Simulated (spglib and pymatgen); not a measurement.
Space group P6₃mc (No. 186); a = 9.4751 Å, b = 9.4751 Å, c = 7.2328 Å, α = 90.00°, β = 90.00°, γ = 120.00°

| atom | site | symmetry | x | y | z |
|---|---|---|---|---|---|
| Na | 6c | .m. | 0.1374 | 0.2748 | 0.1728 |
| Ca | 6c | .m. | 0.5253 | 0.0506 | 0.0005 |
| Al | 2b | 3m. | 0.6667 | 0.3333 | 0.3782 |
| As | 6c | .m. | 0.3804 | 0.1902 | 0.2713 |
| As | 2b | 3m. | 0.3333 | 0.6667 | 0.2285 |

**Question.** Expand the sites to the full conventional cell.

**Answer.** 22 atoms, in fractional coordinates:

```tsv
atom	x	y	z
Na	0.1374	0.2748	0.1728
Na	0.1374	0.8626	0.1728
Na	0.2748	0.1374	0.6728
Na	0.7252	0.8626	0.1728
Na	0.8626	0.1374	0.6728
Na	0.8626	0.7252	0.6728
Ca	0.0506	0.5253	0.5005
Ca	0.4747	0.5253	0.5005
Ca	0.4747	0.9494	0.5005
Ca	0.5253	0.0506	0.0005
Ca	0.5253	0.4747	0.0005
Ca	0.9494	0.4747	0.0005
Al	0.3333	0.6667	0.8782
Al	0.6667	0.3333	0.3782
As	0.1902	0.3804	0.7713
As	0.1902	0.8098	0.7713
As	0.3804	0.1902	0.2713
As	0.6196	0.8098	0.7713
As	0.8098	0.1902	0.2713
As	0.8098	0.6196	0.2713
As	0.3333	0.6667	0.2285
As	0.6667	0.3333	0.7285
```

Structure: Materials Project mp-15572, relaxed with DFT. By spglib and pymatgen, symprec 0.01 Å.
